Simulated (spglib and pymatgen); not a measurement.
## Ba$_{3}$CaIr$_{2}$O$_{9}$: one structure

```
Ba3CaIr2O9
1.0
    5.83705     0.00000     0.00000
   -2.91853     5.05503     0.00000
    0.00000     0.00000     7.18081
Ba Ca Ir O
3 1 2 9
Direct
  0.33333   0.66667   0.66538
  0.66667   0.33333   0.33462
  0.00000   0.00000   0.00000
  0.00000   0.00000   0.50000
  0.33333   0.66667   0.15904
  0.66667   0.33333   0.84096
  0.82141   0.17859   0.68573
  0.17859   0.82141   0.31427
  0.82141   0.64282   0.68573
  0.17859   0.35718   0.31427
  0.35718   0.17859   0.68573
  0.64282   0.82141   0.31427
  0.50000   0.00000   0.00000
  0.00000   0.50000   0.00000
  0.50000   0.50000   0.00000
```

Problem. Compute the reciprocal basis b1, b2, b3 (a_i·b_j = 2π δ_ij).

Solution. rows in 1/Å:
```
1.0764  0.6215  0.0000
0.0000  1.2430  0.0000
0.0000  0.0000  0.8750
```

Zone volume 1.171 Å⁻³.

Problem. How many irreducible k-points remain of a Γ-centred 12×12×6 mesh, with time reversal?

Solution. 100 of 864.

Problem. Give a standard band path and its points in this reciprocal basis.

Solution. Several could match; the one computed here: the path of Hinuma et al. (seekpath, lattice type hP2): Γ–M, M–K, K–Γ, Γ–A, A–L, L–H, H–A, L–M, H–K.

| point | k1 | k2 | k3 |
|---|---|---|---|
| Γ | 0.0000 | 0.0000 | 0.0000 |
| M | 0.5000 | 0.0000 | 0.0000 |
| K | 0.3333 | 0.3333 | 0.0000 |
| A | 0.0000 | 0.0000 | 0.5000 |
| L | 0.5000 | 0.0000 | 0.5000 |
| H | 0.3333 | 0.3333 | 0.5000 |

Coordinates from mp-13369 of the Materials Project (computed, not measured). Worked out with spglib and pymatgen to 0.01 Å.
